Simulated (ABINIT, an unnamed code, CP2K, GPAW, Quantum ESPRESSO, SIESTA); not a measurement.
Code comparison for Al₅CuMo₂ (P1, 8 atoms in the cell)

Self-consistent single point, at a second geometry (lattice scaled by 0.98). First geometry:

```xyz
8
Lattice="3.7695 0.0000 0.0000 0.0000 3.7695 0.0000 0.0000 0.0000 8.2647" Properties=species:S:1:pos:R:3 pbc="T T T"
Al    -0.0048     1.8575     2.1780
Al    -0.0038     1.8954     6.1049
Al     1.8782    -0.0077     2.1798
Al     1.8687     0.0062     6.0679
Al     1.8805     1.8468    -0.0125
Cu     0.0149     0.0158     4.1387
Mo     0.0046     0.0076    -0.0120
Mo     1.9008     1.9173     4.1495
```

Shared settings, as the unnamed code writes them: kpoints.mp_grid.grid = 5 5 3; scf.occupations.method = fermi_dirac; scf.occupations.width = 0.0073 Ry. Potentials and cutoffs stand in the table.

```tsv
code	model	ΔF from the first geometry (meV/atom)	pressure (GPa)	largest force (eV/Å)	cutoff
ABINIT	PBEsol, PAW (JTH v2.0 PBE PAW, files made for PBE)	13.8	7.78	0.605	60 Ry
SIESTA	GGA PBEsol, numerical atomic orbitals TZP, PseudoDojo PBEsol standard norm-conserving potentials (rewritten from UPF to PSML)	7.3	6.71	0.612	grid 300 Ry
GPAW	PBEsol, GPAW PAW datasets PBEsol (made by gpaw-setup)	14.1	7.79	0.602	800 eV
CP2K	PBEsol, GPW, DZVP-MOLOPT-SR-GTH basis, GTH-PBE potentials (GTH_POTENTIALS)	19.8	8.96	0.611	grid 600 Ry
Quantum ESPRESSO	PBEsol, GBRV 1.5 ultrasoft (PBESOL) pseudopotentials	10.5	6.92	0.599	50 Ry
unnamed code	PBEsol, PAW files made with PBE	11.1	7.24	0.598	30.9 Ry
```

Size of the force on each atom (eV/Å): Sizes of forces hide their directions.

```json
[
 {"code": "ABINIT", "Al1": "0.292", "Al2": "0.085", "Al3": "0.204", "Al4": "0.434", "Al5": "0.451", "Cu6": "0.090", "Mo7": "0.459", "Mo8": "0.605"},
 {"code": "SIESTA", "Al1": "0.296", "Al2": "0.072", "Al3": "0.197", "Al4": "0.433", "Al5": "0.464", "Cu6": "0.091", "Mo7": "0.463", "Mo8": "0.612"},
 {"code": "GPAW", "Al1": "0.300", "Al2": "0.097", "Al3": "0.216", "Al4": "0.445", "Al5": "0.449", "Cu6": "0.087", "Mo7": "0.454", "Mo8": "0.602"},
 {"code": "CP2K", "Al1": "0.305", "Al2": "0.106", "Al3": "0.225", "Al4": "0.459", "Al5": "0.456", "Cu6": "0.077", "Mo7": "0.463", "Mo8": "0.611"},
 {"code": "Quantum ESPRESSO", "Al1": "0.293", "Al2": "0.089", "Al3": "0.207", "Al4": "0.436", "Al5": "0.447", "Cu6": "0.085", "Mo7": "0.452", "Mo8": "0.599"},
 {"code": "unnamed code", "Al1": "0.286", "Al2": "0.076", "Al3": "0.194", "Al4": "0.423", "Al5": "0.446", "Cu6": "0.085", "Mo7": "0.450", "Mo8": "0.598"}
]
```

On the unnamed code's run: spin polarisation is off.

The spread over the programs that give each value: ΔF from the first geometry within 12.5 meV/atom; pressure within 2.25 GPa; largest force within 0.014 eV/Å.

SIESTA and CP2K use small atom-centred bases, whose incompleteness enters pressures, forces and empty levels differently from a plane-wave cutoff. The unnamed code's pressure is given at a fixed set of plane waves, as the other plane-wave codes print theirs; with its correction for the finite basis it is 7.27 GPa. In the pressure, CP2K (by 1.45) lies more than 1 GPa from the median of the plane-wave programs.

The shared mesh is coarse (it stands for a supercell whose shortest vector is 18 Å), so the values are not converged in it.

The starting cell comes from a database of computed structures (which also holds hypothetical and non-ambient phases and stackings), without a prior relaxation at this level. Its atoms were displaced at random from the sites of space group no. 123. For this run, on top of that: lattice scaled by 0.98.

Keys are those of the unnamed code.
